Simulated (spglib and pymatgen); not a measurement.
**CaIn2Ni in Cmcm**

```cif
data_Ca4In8Ni4
_chemical_formula_sum 'Ca4 In8 Ni4'
_space_group_name_H-M_alt 'Cmcm'
_space_group_IT_number 63
_space_group_name_Hall '-C 2c 2'
_cell_length_a 4.31678
_cell_length_b 10.50261
_cell_length_c 7.54786
_cell_angle_alpha 90.000
_cell_angle_beta 90.000
_cell_angle_gamma 90.000
loop_
_atom_site_label
_atom_site_type_symbol
_atom_site_symmetry_multiplicity
_atom_site_Wyckoff_symbol
_atom_site_fract_x
_atom_site_fract_y
_atom_site_fract_z
_atom_site_occupancy
Ca1 Ca 4 c 0.00000 0.55987 0.25000 1
In1 In 8 f 0.00000 0.15134 0.55291 1
Ni1 Ni 4 c 0.00000 0.28156 0.25000 1
```

Q: How many optical modes are there at Γ, of which symmetry, and which show in IR and Raman spectra?

A: Point group mmm, 8 atoms in the primitive cell, 24 modes. Γ = 4Ag + 3B1g + B2g + 4B3g + Au + 4B1u + 4B2u + 3B3u. Acoustic: B1u + B2u + B3u. IR active: 3B1u + 3B2u + 2B3u. Raman active: 4Ag + 3B1g + B2g + 4B3g. Silent: Au. (Labels as in phonopy's character tables, standard setting.)

The structure is the DFT-relaxed one (GGA, GGA+U or r2SCAN) of Materials Project entry mp-1080611. Worked out with spglib and pymatgen to 0.01 Å.
